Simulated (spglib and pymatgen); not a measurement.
**Na3WO4F in Pnma**

Space group Pnma (No. 62); a = 5.715 Å, b = 7.651 Å, c = 13.084 Å, α = 90.00°, β = 90.00°, γ = 90.00°

```tsv
atom	site	symmetry	x	y	z
Na	8d	1	0.2253	0.5417	0.1802
Na	4c	.m.	0.2236	0.2500	0.8923
W	4c	.m.	0.2116	0.2500	0.4157
O	8d	1	0.3137	0.0565	0.3488
O	4c	.m.	0.1736	0.7500	0.0450
O	4c	.m.	0.3925	0.2500	0.0794
F	4c	.m.	0.0025	0.2500	0.7304
```

How many optical modes are there at Γ, of which symmetry, and which show in IR and Raman spectra?

Point group mmm, 36 atoms in the primitive cell, 108 modes. Γ = 16Ag + 11B1g + 16B2g + 11B3g + 11Au + 16B1u + 11B2u + 16B3u. Acoustic: B1u + B2u + B3u. IR active: 15B1u + 10B2u + 15B3u. Raman active: 16Ag + 11B1g + 16B2g + 11B3g. Silent: 11Au. (Labels as in phonopy's character tables, standard setting.)

Coordinates from mp-555842 of the Materials Project (computed, not measured). (spglib and pymatgen; tolerance 0.01 Å.)
